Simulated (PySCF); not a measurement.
Gas-phase reaction: 2 Ga2H6 + 4 NH2 → 3 GaH3.NH3 + GaNH2

Computed with PySCF and rigid-rotor harmonic-oscillator thermochemistry at 1 bar. † marks an energy on the PBE0/def2-TZVP geometry and frequencies; other levels use their own. CCSD(T) freezes the core. 6-31G* has spherical d functions here. Open shells (unrestricted): NH2 (multiplicity 2); the rest are closed-shell singlets. B3LYP is the form with VWN-RPA correlation. Ga: all electrons, no relativistic terms. Adducts (GaH3.NH3) have no counterpoise correction, and HF, PBE, BLYP, B3LYP and PBE0 lack dispersion. Ga2H6, GaH3.NH3, GaNH2: computed as isolated molecules; such fragments, hydroxides, amides, oligomers or adducts are transient or little studied in the gas. CCSD(T) isn't extrapolated to the basis-set limit; its ΔH°(298 K) is -964.5 kJ in def2-SVP and -932.2 kJ in def2-TZVPP. The harmonic model lacks anharmonicity and excited electronic states, which grow with temperature; levels with a mode under 35 cm⁻¹ are left out. Soft modes under 120 cm⁻¹ make the harmonic entropy rough for GaH3.NH3.

ΔH° and ΔS° at 298 K: B3LYP/6-31G* -977 kJ, -273 J/K; CCSD(T)/def2-TZVPP† -932 kJ, -270 J/K; HF/6-31G* -675 kJ, -269 J/K; M06-2X/def2-TZVP† -992 kJ, -270 J/K.

With the heat capacities included, give log10 K (1 bar) at 600, 1200, 1400, 2000, 2500 K from B3LYP/6-31G*, CCSD(T)/def2-TZVPP†, HF/6-31G*, M06-2X/def2-TZVP†.


```csv
T (K),B3LYP/6-31G*,CCSD(T)/def2-TZVPP†,HF/6-31G*,M06-2X/def2-TZVP†
600,70.7,66.9,44.6,72.1
1200,28.0,26.3,15.0,28.9
1400,22.0,20.5,10.8,22.7
2000,11.1,10.2,3.3,11.7
2500,6.1,5.4,-0.2,6.7
```
